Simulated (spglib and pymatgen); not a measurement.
```cif
data_Na2Nb12O32
_chemical_formula_sum 'Na2 Nb12 O32'
_space_group_name_H-M_alt 'Amm2'
_space_group_IT_number 38
_space_group_name_Hall 'A 2 -2'
_cell_length_a 3.93147
_cell_length_b 10.52631
_cell_length_c 15.07228
_cell_angle_alpha 90.000
_cell_angle_beta 90.000
_cell_angle_gamma 90.000
loop_
_atom_site_label
_atom_site_type_symbol
_atom_site_symmetry_multiplicity
_atom_site_Wyckoff_symbol
_atom_site_fract_x
_atom_site_fract_y
_atom_site_fract_z
_atom_site_occupancy
Na1 Na 2 b 0.50000 0.50000 0.90320 1
Nb1 Nb 2 a 0.00000 0.00000 0.99700 1
Nb2 Nb 2 a 0.00000 0.00000 0.21130 1
Nb3 Nb 4 d 0.00000 0.32010 0.06110 1
Nb4 Nb 4 d 0.00000 0.31400 0.31400 1
O1 O 2 b 0.50000 0.50000 0.49730 1
O2 O 2 b 0.50000 0.50000 0.72370 1
O3 O 4 e 0.50000 0.32290 0.04480 1
O4 O 4 e 0.50000 0.32240 0.31030 1
O5 O 4 d 0.00000 0.12240 0.11000 1
O6 O 4 d 0.00000 0.13210 0.31060 1
O7 O 4 d 0.00000 0.30520 0.45400 1
O8 O 4 d 0.00000 0.35090 0.18490 1
O9 O 2 a 0.00000 0.00000 0.85980 1
O10 O 2 a 0.00000 0.00000 0.51650 1
```

Which lines does a powder of this crystal give with Fe Kα radiation (λ = 1.93735 Å)?

Simulated powder pattern, Fe Kα, λ = 1.93735 Å (kinematic, ideal powder, no thermal factors, no anomalous dispersion; the 30 strongest lines at most, above 1 %, up to 2θ = 90°):

```
2θ (°)  d (Å)  I/Imax (%)    hkl
------  -----  ----------  -----
12.89   8.630          17  (011)
24.67   4.534          16  (013)
28.53   3.931         100  (100)
29.79   3.768          31  (004)
31.42   3.578         6.7  (111)
32.93   3.417          68  (031)
36.86   3.064          40  (024)
38.07   2.970        10.0  (113)
39.06   2.898          16  (015)
39.36   2.877          14  (033)
41.72   2.720          14  (104)
44.12   2.579          28  (131)
47.26   2.417          19  (124)
53.36   2.158         6.3  (044)
59.05   1.966          25  (200)
59.85   1.942         6.2  (053)
63.72   1.835         6.1  (037)
66.20   1.774         8.9  (028)
67.03   1.754          11  (060)
67.53   1.743         6.0  (204)
67.62   1.741         7.1  (153)
68.28   1.726          11  (055)
69.29   1.704          16  (231)
69.52   1.699         6.0  (108)
71.25   1.663         7.1  (137)
71.67   1.654          12  (224)
73.09   1.627         5.6  (215)
73.61   1.617         7.6  (128)
74.40   1.602         7.9  (160)
75.60   1.580         8.8  (155)
```

The structure is the DFT-relaxed one (GGA, GGA+U or r2SCAN) of Materials Project entry mp-729139. (spglib and pymatgen; tolerance 0.01 Å.)
